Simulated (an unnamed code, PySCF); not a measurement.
Gas-phase reaction in SMILES: Cc1cccc(C)n1 [2,6-dimethylpyridine] + 11 [H][H] (H2) → 7 C (CH4) + N (NH3)
Geometries: B3LYP-D3(BJ)/def2-TZVP minima from the unnamed code. Frequencies are from the unnamed code or PySCF. Unstable Hartree-Fock reference: Cc1cccc(C)n1.

Wanted: energy of full hydrogenation (enthalpy at 298 K, with B3LYP-D3(BJ) rigid-rotor harmonic-oscillator terms), in kJ/mol. Correlated levels leave the core frozen unless marked. Spin-orbit coupling is left out. No relativistic terms. CBS marks a two-point X^-3 extrapolation of the correlation energy; Hartree-Fock from the larger set. [CCSD(T)-MP2]/basis is that difference in the basis named.

RI-MP2/CBS(aug-cc-pVTZ,aug-cc-pVQZ)+[CCSD(T)-MP2]/aug-cc-pVTZ (unnamed code) gives -629.9 kJ/mol.

Q: Another calculation gave -712.8 kJ/mol. Which level was it?
A) wB97M-V/def2-TZVPD (unnamed code)
B) LC-wPBE/def2-TZVPD (unnamed code)
C) B2GP-PLYP/def2-TZVPD (unnamed code)
D) PBE-QIDH/def2-TZVPD (unnamed code)

A: B, LC-wPBE/def2-TZVPD (unnamed code). The others give -637.1 (wB97M-V), -657.5 (PBE-QIDH), -624.3 (B2GP-PLYP) kJ/mol.
